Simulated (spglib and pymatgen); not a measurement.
**Cs$_{3}$TaS$_{4}$: one structure**

The cell below is in an arbitrary setting: basis, origin, orientation and order of atoms are not standard.

```xyz
32
Lattice="0.0000 0.0000 10.0997 10.0270 0.0000 0.0000 0.0000 11.6871 -10.0997" Properties=species:S:1:pos:R:3 pbc="T T T"
Cs     3.7881     5.6713    -4.5020
Cs     4.7515     2.2726     7.7051
Cs     9.7650     9.0700    -3.2035
Cs     5.7536     8.1161     1.8463
Cs     4.7515     9.0700    -2.3945
Cs     1.7035    11.5149    -9.5518
Cs     5.7536     3.2265     1.8463
Cs     6.7170    11.5149    -6.1458
Cs     0.7401     3.2265     2.6553
Cs     8.8016     5.6713    -1.0960
Cs     9.7650     2.2726     6.8961
Cs     0.7401     8.1161     2.6553
S      1.9220     3.7912    -0.7641
S      3.5696     9.6348    -5.8140
S      8.2159     5.6713     2.3556
S      5.3717    11.5149    -9.6276
S      8.5831     1.7078     0.2159
S      0.1199     5.6713    -4.5778
S      3.5696     1.7078     4.2857
S      8.5831     9.6348     0.2159
S      7.3027    11.5149    -2.6942
S      2.2892    11.5149    -2.9039
S      3.2024     5.6713     2.1460
S      6.9355     3.7912     5.2658
S      1.9220     7.5514    -0.7641
S      0.3582    11.5149    -6.0701
S      5.1334     5.6713    -1.0203
S      6.9355     7.5514    -4.8339
Ta     7.4716    11.5149    -0.4237
Ta     8.0470     5.6713     4.6261
Ta     3.0335     5.6713    -0.1245
Ta     2.4581    11.5149    -5.1744
```

Problem. Reduce this cell to its standard setting and name the space group.

Solution. Orthorhombic, point group mmm, Pearson symbol oP32; the primitive cell holds 32 atoms. Sites, in one of the equivalent choices of origin:

Space group Pnma (No. 62); a = 10.0270 Å, b = 11.6871 Å, c = 10.0997 Å, α = β = γ = 90.00°

| atom | site | symmetry | x | y | z |
|---|---|---|---|---|---|
| Cs | 8d | 1 | 0.0500 | 0.5408 | 0.2901 |
| Cs | 4c | .m. | 0.1461 | 0.2500 | 0.0814 |
| Ta | 4c | .m. | 0.2213 | 0.2500 | 0.5148 |
| S | 4c | .m. | 0.2045 | 0.2500 | 0.7396 |
| S | 4c | .m. | 0.0119 | 0.2500 | 0.4261 |
| S | 8d | 1 | 0.3322 | 0.0891 | 0.4515 |

The structure is the DFT-relaxed one (GGA, GGA+U or r2SCAN) of Materials Project entry mp-17054. Analysis: spglib and pymatgen, 0.01 Å.
